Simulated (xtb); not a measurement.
C$_{3}$H$_{8}$O, charge -1, sextet, at the geometry of the source list (a state made from the parent by changing its charge; the spin is typed, not shown lowest); GFN0-xTB (xtb 6.7.1).

Here is a job for xtb.
```
$ xtb mol.xyz --gfn 0 --chrg -1 --uhf 5 --json

# file mol.xyz
12

C     -1.07710000     0.68590000    -0.08530000
C     -0.00730000    -0.39510000    -0.24390000
C      1.37640000     0.13750000     0.10950000
O     -0.25900000    -1.49660000     0.61110000
H     -0.85500000     1.52940000    -0.73240000
H     -1.10320000     1.02880000     0.94600000
H     -2.05950000     0.29720000    -0.34890000
H     -0.00380000    -0.74310000    -1.29220000
H      1.38300000     0.47170000     1.14290000
H      2.11220000    -0.65280000    -0.00230000
H      1.63880000     0.96700000    -0.54030000
H     -1.14540000    -1.83010000     0.43590000
```

**Question.** What does xtb print? Leave out banner, timings and long lists.

**Answer.** 
```
   ID    Z sym.   atoms
    1    6 C      1-3
    2    8 O      4
    3    1 H      5-12

           -------------------------------------------------
          |                Calculation Setup                |
           -------------------------------------------------

           -------------------------------------------------
          |                 G F N 0 - x T B                 |
           -------------------------------------------------

          ...................................................
          :                      SETUP                      :
          :.................................................:
          :  # basis functions                  32          :
          :  # atomic orbitals                  32          :
          :  # shells                           24          :
          :  # electrons                        27          :
          :  electronic temp.          300.0000000     K    :
          :  accuracy                    1.0000000          :
          :  -> integral cutoff          0.2500000E+02      :
          :  -> integral neglect         0.1000000E-07      :
          ...................................................

         :::::::::::::::::::::::::::::::::::::::::::::::::::::
         ::                     SUMMARY                     ::
         :::::::::::::::::::::::::::::::::::::::::::::::::::::
         :: total energy             -14.740613723740 Eh    ::
         :: gradient norm              0.083410921933 Eh/a0 ::
         :: HOMO-LUMO gap              0.715755153522 eV    ::
         ::.................................................::
         :: H0 energy                -13.757882314248 Eh    ::
         :: repulsion energy           0.183145583154 Eh    ::
         :: electrostat energy        -1.150043272881 Eh    ::
         :: -> Gsolv                   0.000000000000 Eh    ::
         ::    -> Gsasa                0.000000000000 Eh    ::
         ::    -> Gshift               0.000000000000 Eh    ::
         :: dispersion energy         -0.003114886251 Eh    ::
         :: short-range corr.         -0.012718833513 Eh    ::
         :: add. restraining           0.000000000000 Eh    ::
         :: total charge              -1.000000000000 e     ::
         :::::::::::::::::::::::::::::::::::::::::::::::::::::

           -------------------------------------------------
          |                Property Printout                |
           -------------------------------------------------

    * Orbital Energies and Occupations

         #    Occupation            Energy/Eh            Energy/eV
      -------------------------------------------------------------
         1        2.0000           -0.6886077             -18.7380
       ...           ...                  ...                  ...
         4        2.0000           -0.5939994             -16.1635
         5        2.0000           -0.5685839             -15.4720
         6        2.0000           -0.5471446             -14.8886
         7        2.0000           -0.5357050             -14.5773
         8        2.0000           -0.5210349             -14.1781
         9        2.0000           -0.5123711             -13.9423
        10        2.0000           -0.4980841             -13.5536
        11        2.0000           -0.4903403             -13.3428
        12        1.0000           -0.4595251             -12.5043
        13        1.0000           -0.4146478             -11.2831
        14        1.0000           -0.1673297              -4.5533
        15        1.0000           -0.1501986              -4.0871
        16        1.0000           -0.1429563              -3.8900 (HOMO)
        17        0.0000           -0.1166527              -3.1743 (LUMO)
        18                         -0.0955106              -2.5990
        19                         -0.0859589              -2.3391
        20                         -0.0759776              -2.0675
        21                         -0.0689761              -1.8769
        22                         -0.0220459              -0.5999
        23                          0.0432195               1.1761
        24                          0.0605790               1.6484
        25                          0.1816417               4.9427
        26                          0.2384681               6.4890
        27                          0.2552876               6.9467
       ...                                ...                  ...
        32                          0.3966924              10.7945
      -------------------------------------------------------------
                  HL-Gap            0.0263035 Eh            0.7158 eV
             Fermi-level            0.0000000 Eh            0.0000 eV

     #   Z          covCN         q      C6AA      α(0)
     1   6 C        3.752    -0.414    33.137     8.307
     2   6 C        3.722     0.373    17.127     5.980
     3   6 C        3.754    -0.371    31.892     8.149
     4   8 O        1.656    -0.746    28.705     7.247
     5   1 H        0.925    -0.003     3.102     2.754
     6   1 H        0.925     0.034     2.529     2.487
     7   1 H        0.925    -0.002     3.086     2.747
     8   1 H        0.923    -0.101     5.602     3.702
     9   1 H        0.925     0.032     2.552     2.498
    10   1 H        0.925     0.015     2.813     2.623
    11   1 H        0.925    -0.015     3.329     2.853
    12   1 H        0.805     0.196     1.136     1.674

 Mol. C6AA /au·bohr⁶  :       1187.682536
 Mol. C8AA /au·bohr⁸  :      23953.372785
 Mol. α(0) /au        :         51.021605

Wiberg/Mayer (AO) data.
largest (>0.10) Wiberg bond orders for each atom

 ---------------------------------------------------------------------------
     #   Z sym  total        # sym  WBO       # sym  WBO       # sym  WBO
 ---------------------------------------------------------------------------
     1   6 C    3.948 --     6 H    0.977     7 H    0.965     5 H    0.945
                             2 C    0.872     4 O    0.137
     2   6 C    3.904 --     4 O    1.071     3 C    0.914     1 C    0.872
                             8 H    0.859    12 H    0.128
     3   6 C    3.968 --     9 H    0.983    10 H    0.965    11 H    0.965
                             2 C    0.914
     4   8 O    2.403 --     2 C    1.071    12 H    0.947     1 C    0.137
     5   1 H    1.328 --     1 C    0.945     6 H    0.153
     6   1 H    1.392 --     1 C    0.977     5 H    0.153     7 H    0.136
     7   1 H    1.324 --     1 C    0.965     6 H    0.136
     8   1 H    1.241 --     2 C    0.859
     9   1 H    1.399 --     3 C    0.983    10 H    0.152    11 H    0.141
    10   1 H    1.326 --     3 C    0.965     9 H    0.152    11 H    0.106
    11   1 H    1.275 --     3 C    0.965     9 H    0.141    10 H    0.106
    12   1 H    1.191 --     4 O    0.947     2 C    0.128
 ---------------------------------------------------------------------------

Topologies differ in total number of bonds
Writing topology from bond orders to xtbtopo.mol

 dipole moment from electron density (au)
     X       Y       Z
  -0.1009  -2.9749   0.0207  total (Debye):    7.566

           -------------------------------------------------
          | TOTAL ENERGY              -14.740613723740 Eh   |
          | GRADIENT NORM               0.083410921933 Eh/α |
          | HOMO-LUMO GAP               0.715755153522 eV   |
           -------------------------------------------------

normal termination of xtb
```
